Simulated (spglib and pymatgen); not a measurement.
**LuSi$_{2}$Ni structure problem**

Given:

```yaml
crystal:
  lattice:
    - [1.93335, -8.27262, 0.00000]
    - [1.93335, 8.27262, 0.00000]
    - [0.00000, 0.00000, 3.85327]
  atoms:
    - { symbol: Lu, position: [0.89458, 0.10542, 0.75000] }
    - { symbol: Lu, position: [0.10542, 0.89458, 0.25000] }
    - { symbol: Si, position: [0.54019, 0.45981, 0.75000] }
    - { symbol: Si, position: [0.45981, 0.54019, 0.25000] }
    - { symbol: Si, position: [0.25004, 0.74996, 0.75000] }
    - { symbol: Si, position: [0.74996, 0.25004, 0.25000] }
    - { symbol: Ni, position: [0.67423, 0.32577, 0.75000] }
    - { symbol: Ni, position: [0.32577, 0.67423, 0.25000] }
```

Determine the space group and list the independent atoms.

Orthorhombic, point group mmm, Pearson symbol oS16; the primitive cell holds 8 atoms. Sites, in one of the equivalent choices of origin:

Space group Cmcm (No. 63); a = 3.8667 Å, b = 16.5452 Å, c = 3.8533 Å, α = 90.00°, β = 90.00°, γ = 90.00°

```csv
atom,site,symmetry,x,y,z
Lu,4c,m2m,0.0000,0.1054,0.2500
Si,4c,m2m,0.0000,0.4598,0.2500
Si,4c,m2m,0.5000,0.2500,0.2500
Ni,4c,m2m,0.0000,0.3258,0.2500
```

Coordinates from mp-973633 of the Materials Project (computed, not measured). Worked out with spglib and pymatgen to 0.01 Å.
